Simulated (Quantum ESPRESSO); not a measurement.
## Habitual settings against a tight run: La2O3 (P1, 5 atoms in the cell)

Self-consistent single point.

```
CELL_PARAMETERS angstrom
      3.93078     0.00000     0.00000
     -1.96539     3.40415     0.00000
      0.00000     0.00000     6.11195
ATOMIC_POSITIONS crystal
  La 0.67121 0.32173 0.75391
  La 0.31797 0.65459 0.23870
  O  0.65926 0.33665 0.35129
  O  0.32726 0.66852 0.64887
  O  0.02430 0.01851 0.00723
```

Method: PBEsol, GBRV 1.5 ultrasoft (PBESOL) pseudopotentials (plane waves; Quantum ESPRESSO).

Base settings: ecutwfc = 40 Ry; ecutrho = 200 Ry; occupations = smearing; smearing = fermi-dirac; degauss = 0.000734986 Ry; potentials = {La: la_pbesol_v1.uspp.F.UPF, O: o_pbesol_v1.2.uspp.F.UPF}; K_POINTS = automatic 7 7 4 0 0 0; conv_thr = 1e-10 Ry; mixing_beta = 0.4.

Tight run (finer mesh or higher cutoff; not a proven limit): ecutwfc: 40 Ry → 56 Ry; ecutrho: 200 Ry → 280 Ry; conv_thr: 1e-10 Ry → 7.3e-11 Ry; K_POINTS: automatic 7 7 4 0 0 0 → automatic 10 10 6 0 0 0. It gave top of the valence band (on the code's own zero) 9.74 eV; gap on the k-point mesh 3.78 eV; pressure -2.85 GPa; largest force (vector length) 0.590 eV/Å.

Quick runs, as changes from the base:
- A: the base itself
- B: ecutwfc: 40 Ry → 32 Ry; ecutrho: 200 Ry → 160 Ry; conv_thr: 1e-10 Ry → 7.3e-06 Ry; K_POINTS: automatic 7 7 4 0 0 0 → automatic 2 2 2 0 0 0
- C: ecutwfc: 40 Ry → 28 Ry; ecutrho: 200 Ry → 140 Ry; smearing: fermi-dirac → methfessel-paxton; degauss: 0.000734986 Ry → 0.0099958 Ry; K_POINTS: automatic 7 7 4 0 0 0 → automatic 4 4 4 0 0 0
- D: ecutwfc: 40 Ry → 20 Ry; ecutrho: 200 Ry → 100 Ry; K_POINTS: automatic 7 7 4 0 0 0 → automatic 8 8 8 0 0 0
- E: ecutwfc: 40 Ry → 24 Ry; ecutrho: 200 Ry → 120 Ry; smearing: fermi-dirac → marzari-vanderbilt; degauss: 0.000734986 Ry → 0.019992 Ry; K_POINTS: automatic 7 7 4 0 0 0 → automatic 3 3 3 1 1 1
- F: ecutwfc: 40 Ry → 28 Ry; ecutrho: 200 Ry → 140 Ry; smearing: fermi-dirac → methfessel-paxton; degauss: 0.000734986 Ry → 0.019992 Ry; conv_thr: 1e-10 Ry → 7.3e-05 Ry; K_POINTS: automatic 7 7 4 0 0 0 → automatic 8 8 8 0 0 0

Dashes: pressure of B, F, not trusted under this conv_thr with d or f elements; time of B, under 30 s.

Gaps are read on each run's own mesh, which may miss the band edges.

The count of work is k-points × plane waves × bands × iterations; it is no time. Core times come from one kind of shared machine and are given to one figure; runs under 30 s give none.

The starting cell comes from a database of computed structures (which also holds hypothetical and non-ambient phases and stackings), without a prior relaxation at this level. Its atoms were displaced at random from the sites of space group no. 164.

```
run  energy less tight (meV/atom)  pressure less tight (GPa)  largest miss in a force vector (eV/Å)  gap on the mesh less tight (eV)  count of work / tight  core time / tight (rough)
---  ----------------------------  -------------------------  -------------------------------------  -------------------------------  ---------------------  -------------------------
A                             5.0                       0.10                                  0.002                            0.064                   0.20                        0.1
B                            86.0                          –                                  0.181                           -0.015                 0.0051                          –
C                           160.2                      -9.81                                  0.023                           -0.006                  0.034                       0.04
D                          1827.5                     -65.23                                  0.209                           -0.046                   0.14                        0.1
E                           566.1                     -26.75                                  0.052                            0.162                  0.035                       0.03
F                           159.6                          –                                  0.020                           -0.008                   0.12                        0.1
```

Among the runs at the tight run's level, the energy misses run from 5.0 to 1827.5 meV/atom.
